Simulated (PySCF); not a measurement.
Gas-phase reaction: 2 CCl₄ = C₂Cl₄ + 4 Cl

Method: PySCF energies plus ideal-gas RRHO corrections (1 bar). The comparison is the NASA 1993 polynomial table, which mixes measured and estimated data. † marks an energy on the PBE0/def2-TZVP geometry and frequencies; other levels use their own. CCSD(T) freezes the core. 6-31G* has spherical d functions here. Open shells (unrestricted): Cl (multiplicity 2); the rest are closed-shell singlets. Spin-orbit splitting is ignored; it lowers the true energy and changes the entropy of Cl. B3LYP is the form with VWN-RPA correlation. CCSD(T) isn't extrapolated to the basis-set limit. The table's entry may be an old estimate for C₂Cl₄ (not checked at source).

```json
[
 {"level": "table", "ΔH°(298 K), kJ": "664.6"},
 {"level": "B3LYP/6-31G*", "ΔH°(298 K), kJ": "?"},
 {"level": "B3LYP/def2-TZVP†", "ΔH°(298 K), kJ": "587.0"},
 {"level": "BLYP/def2-TZVP†", "ΔH°(298 K), kJ": "591.6"},
 {"level": "CCSD(T)/def2-TZVPP†", "ΔH°(298 K), kJ": "?"},
 {"level": "PBE0/def2-QZVP†", "ΔH°(298 K), kJ": "?"},
 {"level": "LDA/def2-TZVP†", "ΔH°(298 K), kJ": "891.1"}
]
```

### Question
What belongs in the gaps?

### Answer

- B3LYP/6-31G*, ΔH°(298 K), kJ: 566.2
- CCSD(T)/def2-TZVPP†, ΔH°(298 K), kJ: 611.8
- PBE0/def2-QZVP†, ΔH°(298 K), kJ: 655.3
